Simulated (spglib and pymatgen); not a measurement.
CrPb$_{2}$O$_{5}$: a form to analyse

Space group C2/m (No. 12); a = 13.9758 Å, b = 5.7062 Å, c = 7.1520 Å, α = 90.00°, β = 114.55°, γ = 90.00°

```csv
atom,site,symmetry,x,y,z
Cr,4i,m,0.1705,0.0000,0.1594
Pb,4i,m,0.4816,0.0000,0.2344
Pb,4i,m,0.1429,0.0000,0.6109
O,4h,2,0.5000,0.2477,0.5000
O,8j,1,0.1476,0.2330,0.2710
O,4i,m,0.4050,0.5000,0.0912
O,4i,m,0.2959,0.0000,0.1993
```

Question: With the formal charges Cr +6, Pb +2, O -2, give the electrostatic site potentials and the Ewald energy per formula unit.

Answer: Ewald energy -356.74 eV per CrPb2O5 (-34420 kJ/mol). Potentials: Cr (4i) -60.61 V, Pb (4i at 0.482, 0.000, 0.234) -22.58 V, Pb (4i at 0.143, 0.000, 0.611) -21.84 V, O (4h) 13.63 V, O (8j) 29.09 V, O (4i at 0.405, 0.500, 0.091) 29.30 V, O (4i at 0.296, 0.000, 0.199) 29.39 V (zero of potential: the cell average). This is the point-charge term alone, without repulsion, polarisation or covalency.

Structure: Materials Project mp-22373, relaxed with DFT. By spglib and pymatgen, symprec 0.01 Å.
